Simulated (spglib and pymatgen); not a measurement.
A powder of Zr(FeSi)$_{2}$ is tetragonal.

Simulated powder pattern, Ag Kα, λ = 0.560885 Å (kinematic, ideal powder, no thermal factors, no anomalous dispersion; the 18 strongest lines at most, above 1 %, up to 2θ = 30°):

| 2θ (°) | I/Imax (%) |
|---|---|
| 7.01 | 3.2 |
| 9.07 | 18 |
| 13.46 | 46 |
| 13.78 | 100 |
| 14.05 | 13 |
| 16.78 | 48 |
| 18.42 | 6.4 |
| 19.11 | 5.5 |
| 19.51 | 14 |
| 21.58 | 24 |
| 21.95 | 14 |
| 23.82 | 16 |
| 24.31 | 21 |
| 25.84 | 12 |
| 27.46 | 5.8 |
| 27.62 | 23 |
| 27.76 | 6.2 |
| 28.33 | 4.5 |

Problem. Assign Miller indices and find the cell.

Solution. Centring I, a = b = 3.8438 Å, c = 9.1691 Å, α = β = γ = 90.00°. Lines: 7.01° (002), 9.07° (101), 13.46° (103), 13.78° (112), 14.05° (004), 16.78° (200), 18.42° (114), 19.11° (211), 19.51° (105), 21.58° (213), 21.95° (204), 23.82° (220), 24.31° (116), 25.84° (215), 27.46° (303), 27.62° (312), 27.76° (224), 28.33° (008). The structure behind the pattern has space group I4/mmm (No. 139); the lines alone need not fix it.

Coordinates from mp-569247 of the Materials Project (computed, not measured). (spglib and pymatgen; tolerance 0.01 Å.)
